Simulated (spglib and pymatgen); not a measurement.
```cif
data_C16Ni32Ta64
_chemical_formula_sum 'Ta64 Ni32 C16'
_space_group_name_H-M_alt 'Fd-3m :1'
_space_group_IT_number 227
_space_group_name_Hall 'F 4d 2 3 -1d'
_cell_length_a 11.62369
_cell_length_b 11.62369
_cell_length_c 11.62369
_cell_angle_alpha 90.000
_cell_angle_beta 90.000
_cell_angle_gamma 90.000
loop_
_atom_site_label
_atom_site_type_symbol
_atom_site_symmetry_multiplicity
_atom_site_Wyckoff_symbol
_atom_site_fract_x
_atom_site_fract_y
_atom_site_fract_z
_atom_site_occupancy
Ta1 Ta 16 d 0.62500 0.62500 0.62500 1
Ta2 Ta 48 f 0.00000 0.00000 0.18297 1
Ni1 Ni 32 e 0.41981 0.41981 0.41981 1
C1 C 16 c 0.12500 0.12500 0.12500 1
```

**Question.** Compute the powder pattern for Ag Kα radiation (λ = 0.560885 Å).

**Answer.** Simulated powder pattern, Ag Kα, λ = 0.560885 Å (kinematic, ideal powder, no thermal factors, no anomalous dispersion; the 30 strongest lines at most, above 1 %, up to 2θ = 30°):

```json
[
 {"2θ (°)": "9.18", "I/Imax (%)": "2.7", "hkl": "(311)"},
 {"2θ (°)": "9.59", "I/Imax (%)": "6.2", "hkl": "(222)"},
 {"2θ (°)": "11.08", "I/Imax (%)": "2.2", "hkl": "(400)"},
 {"2θ (°)": "12.07", "I/Imax (%)": "46", "hkl": "(331)"},
 {"2θ (°)": "13.58", "I/Imax (%)": "49", "hkl": "(422)"},
 {"2θ (°)": "14.40", "I/Imax (%)": "100", "hkl": "(511)+(333)"},
 {"2θ (°)": "15.69", "I/Imax (%)": "28", "hkl": "(440)"},
 {"2θ (°)": "16.41", "I/Imax (%)": "3.5", "hkl": "(531)"},
 {"2θ (°)": "16.65", "I/Imax (%)": "2.9", "hkl": "(442)"},
 {"2θ (°)": "17.55", "I/Imax (%)": "6.6", "hkl": "(620)"},
 {"2θ (°)": "18.42", "I/Imax (%)": "11", "hkl": "(622)"},
 {"2θ (°)": "19.24", "I/Imax (%)": "5.8", "hkl": "(444)"},
 {"2θ (°)": "19.84", "I/Imax (%)": "6.2", "hkl": "(551)+(711)"},
 {"2θ (°)": "21.36", "I/Imax (%)": "4.5", "hkl": "(553)+(731)"},
 {"2θ (°)": "22.26", "I/Imax (%)": "3.7", "hkl": "(800)"},
 {"2θ (°)": "22.78", "I/Imax (%)": "16", "hkl": "(733)"},
 {"2θ (°)": "23.63", "I/Imax (%)": "52", "hkl": "(822)+(660)"},
 {"2θ (°)": "24.12", "I/Imax (%)": "19", "hkl": "(555)+(751)"},
 {"2θ (°)": "24.28", "I/Imax (%)": "4.5", "hkl": "(662)"},
 {"2θ (°)": "24.92", "I/Imax (%)": "3.6", "hkl": "(840)"},
 {"2θ (°)": "25.40", "I/Imax (%)": "5.3", "hkl": "(753)+(911)"},
 {"2θ (°)": "25.55", "I/Imax (%)": "1.1", "hkl": "(842)"},
 {"2θ (°)": "26.16", "I/Imax (%)": "5.3", "hkl": "(664)"},
 {"2θ (°)": "27.78", "I/Imax (%)": "24", "hkl": "(933)+(755)"},
 {"2θ (°)": "28.49", "I/Imax (%)": "4.2", "hkl": "(10 2 0)+(862)"},
 {"2θ (°)": "28.90", "I/Imax (%)": "3.7", "hkl": "(951)+(773)"},
 {"2θ (°)": "29.04", "I/Imax (%)": "6.1", "hkl": "(10 2 2)+(666)"},
 {"2θ (°)": "29.99", "I/Imax (%)": "2.3", "hkl": "(953)"}
]
```

Structure: Materials Project mp-867754, relaxed with DFT. Analysis: spglib and pymatgen, 0.01 Å.
